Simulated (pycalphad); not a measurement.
An equivalent pycalphad script:

```python
from pycalphad import Database, equilibrium, calculate, variables as v
import numpy as np
db = Database('COST507.tdb')
comps = ['CU', 'NI', 'VA']
phases = ['FCC_A1', 'LIQUID']
eq = equilibrium(db, comps, phases, {v.X('NI'): 0.1815, v.T: np.arange(1950, 499, -25), v.P: 101325, v.N: 1}, output=['HM', 'SM'])
```

All values are pycalphad results on the COST 507 light-alloy database (1999) (1 atm), not direct measurements. The data set is of 1999 and partly superseded. Phase fractions are per mole of atoms. Kinetics are ignored, which matters at the lower temperatures.

Results at three of the temperatures:

```
T = 1725.00 K, P = 101325 Pa, N = 1 mol of atoms
G = -107646 J/mol, H = 57642 J/mol, S = 95.82 J/(mol K)  (SER reference)
chemical potentials (J/mol): Cu -105954, Ni -115275
phase             fraction      x(Cu)      x(Ni)
LIQUID              1.0000     0.8185     0.1815
```

```
T = 1550.00 K, P = 101325 Pa, N = 1 mol of atoms
G = -91183 J/mol, H = 51842 J/mol, S = 92.27 J/(mol K)  (SER reference)
chemical potentials (J/mol): Cu -89981, Ni -96606
phase             fraction      x(Cu)      x(Ni)
LIQUID              1.0000     0.8185     0.1815
```

```
T = 1250.00 K, P = 101325 Pa, N = 1 mol of atoms
G = -66423 J/mol, H = 27811 J/mol, S = 75.39 J/(mol K)  (SER reference)
chemical potentials (J/mol): Cu -65185, Ni -72005
phase             fraction      x(Cu)      x(Ni)
FCC_A1              1.0000     0.8185     0.1815
```

Changes of the phase set, refined by bisection:

```json
[
 {"T (°C)": "1185.2", "phases above": "liquid", "phases below": "fcc + liquid"},
 {"T (°C)": "1153.0", "phases above": "fcc + liquid", "phases below": "fcc"}
]
```

FCC_A1 is fcc.
